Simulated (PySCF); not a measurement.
Gas-phase reaction: Cl2 + C2H2 (acetylene) + 2 H2 = 2 CH3Cl

Method: PySCF energies plus ideal-gas RRHO corrections (1 bar). Table values come from the NASA 1993 polynomials. † marks an energy on the PBE0/def2-TZVP geometry and frequencies; other levels use their own. 6-31G* has spherical d functions here. All species are closed-shell singlets. B3LYP is the form with VWN-RPA correlation. The harmonic model lacks anharmonicity and excited electronic states, which grow with temperature; levels with a mode under 35 cm⁻¹ are left out.

log10 K (1 bar standard state):

```tsv
T (K)	table	B3LYP/6-31G*	B3LYP/def2-TZVP†	BLYP/def2-TZVP†
500	29.3	34.7	29.0	25.2
600	22.3	26.8	22.1	18.9
800	13.5	16.8	13.3	10.9
1000	8.1	10.7	8.0	6.0
2000	-2.7	-1.4	-2.7	-3.7
```
Ten kJ in ΔG° is worth 1.04 decades in K at 500 K and 0.26 at 2000 K.
